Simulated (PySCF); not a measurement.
Gas-phase reaction: 3 SnH₃F + 2 SnF₃ + HF → 5 SnH₂F₂

Energies from PySCF, thermal terms from the rigid-rotor harmonic-oscillator model, ideal gas at 1 bar. † marks an energy on the PBE0/def2-TZVP geometry and frequencies; other levels use their own. Open shells (unrestricted): SnF₃ (multiplicity 2); the rest are closed-shell singlets. B3LYP is the form with VWN-RPA correlation. Sn: scalar-relativistic def2 core potential, no spin-orbit coupling. SnH₃F, SnF₃, SnH₂F₂: computed as isolated molecules; such fragments, hydroxides, amides, oligomers or adducts are transient or little studied in the gas. The harmonic model lacks anharmonicity and excited electronic states, which grow with temperature; levels with a mode under 35 cm⁻¹ are left out.

```json
[
 {"level": "B3LYP/def2-TZVP†", "ΔE electronic, kJ": "-223", "ΔH°(298 K), kJ": "-226", "ΔS°(298 K), J/K": "-139", "ΔG°(2000 K), kJ": "36"},
 {"level": "BLYP/def2-TZVP†", "ΔE electronic, kJ": "-200", "ΔH°(298 K), kJ": "-202", "ΔS°(298 K), J/K": "-139", "ΔG°(2000 K), kJ": "59"},
 {"level": "PBE/def2-TZVP†", "ΔE electronic, kJ": "-211", "ΔH°(298 K), kJ": "-213", "ΔS°(298 K), J/K": "-139", "ΔG°(2000 K), kJ": "49"},
 {"level": "PBE0/def2-TZVP", "ΔE electronic, kJ": "-230", "ΔH°(298 K), kJ": "-233", "ΔS°(298 K), J/K": "-139", "ΔG°(2000 K), kJ": "29"},
 {"level": "r2SCAN/def2-TZVP†", "ΔE electronic, kJ": "-230", "ΔH°(298 K), kJ": "-232", "ΔS°(298 K), J/K": "-139", "ΔG°(2000 K), kJ": "30"},
 {"level": "ωB97M-V/def2-TZVP†", "ΔE electronic, kJ": "-249", "ΔH°(298 K), kJ": "-252", "ΔS°(298 K), J/K": "-139", "ΔG°(2000 K), kJ": "10"}
]
```
ΔH° is lowest at ωB97M-V/def2-TZVP† and highest at BLYP/def2-TZVP†. No reference value is set beside these.
